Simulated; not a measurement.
Input for the program: FCI/def2-TZVPP on NaH, a point of a bond scan (R = 7.528 Å).

Input for the program:
```yaml
crystal:
  periodic: [false, false, false]
  atoms:
    - {symbol: Na, position_ang: [-0.00000000, -0.00000000, -0.15682912]}
    - {symbol: H, position_ang: [0.00000000, 0.00000000, 7.37096856]}
basis:
  gaussian:
    orbitals: def2-TZVPP
magnetization: {spin_polarized: false}
correlation: {method: fci, electrons: outside_noble_gas}
```

Output:

```
WARN dft: RAYON_NUM_THREADS=2 ignored (pool sized by the plan → 2); use --threads N
Functional definition: HF
integrals: 0.02 GiB planned
528 factors; integrals over basis functions are off by at most 1.9e-7 eV
mean field: 0.07 GiB planned
mean field evaluation 1: about -4413.3857 eV, gradient 8.9e0 eV
mean field evaluation 2: about -4413.3857 eV, gradient 8.9e0 eV
mean field evaluation 4: about -4413.0581 eV, gradient 1.2e1 eV
mean field evaluation 8: about -4413.1967 eV, gradient 1.0e1 eV
mean field evaluation 16: about -4414.5956 eV, gradient 1.4e-6 eV
mean field -4414.59562225 eV, -162.2333967972 hartree, gradient 4.9e-6 eV, S^2 0.000000; 0 other end points of the search recorded, 0 dependent functions left out; unrestricted orbitals would lower it
unrestricted determinant -4417.81386846 eV, -162.3516651640 hartree, S^2 1.0000
5 core orbitals not correlated
reference -4414.59562225 eV, -162.2333967972 hartree; 1, 1 occupied and 40, 40 virtual orbitals, 528 factors
configuration interaction: 0.08 GiB planned
state -4417.81107246 eV, -162.3515624131 hartree
WARN: the method's energy lies above the unrestricted determinant's, so it is not that of the lowest state
Total energy: -4417.81107246 eV, -162.3515624131 hartree
```

Self-consistency was reached.

Warnings raised: above unrestricted.

Cost: roughly 0.7 core-seconds.
